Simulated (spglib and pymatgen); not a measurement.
Space group P4/mmm (No. 123); a = b = 4.219 Å, c = 11.084 Å, α = β = γ = 90.00°

```
atom  site  symmetry       x       y       z
----  ----  --------  ------  ------  ------
Gd      2g       4mm  0.0000  0.0000  0.3051
Ga      4i      2mm.  0.0000  0.5000  0.1145
Ga      2e      mmm.  0.0000  0.5000  0.5000
Ga      2h       4mm  0.5000  0.5000  0.3044
Co      1a     4/mmm  0.0000  0.0000  0.0000
```

The cell is strained by +2 % along [110]; perpendicular directions and fractional coordinates are kept.

**Question.** What space group results, and how do the sites split?

**Answer.** Orthorhombic, point group mmm (order 8, from 16), Pearson symbol oS22. Geometry alone; nothing is said of energy. Sites in one of the equivalent settings:

Space group Cmmm (No. 65); a = 5.9661 Å, b = 6.0854 Å, c = 11.0844 Å, α = β = γ = 90.00°

| atom | site | symmetry | x | y | z |
|---|---|---|---|---|---|
| Gd | 4k | mm2 | 0.0000 | 0.0000 | 0.3051 |
| Ga | 8m | ..2 | 0.2500 | 0.2500 | 0.1145 |
| Ga | 4f | ..2/m | 0.2500 | 0.2500 | 0.5000 |
| Ga | 4l | mm2 | 0.0000 | 0.5000 | 0.3044 |
| Co | 2a | mmm | 0.0000 | 0.0000 | 0.0000 |

Structure: Materials Project mp-1102482, relaxed with DFT. By spglib and pymatgen, symprec 0.01 Å.
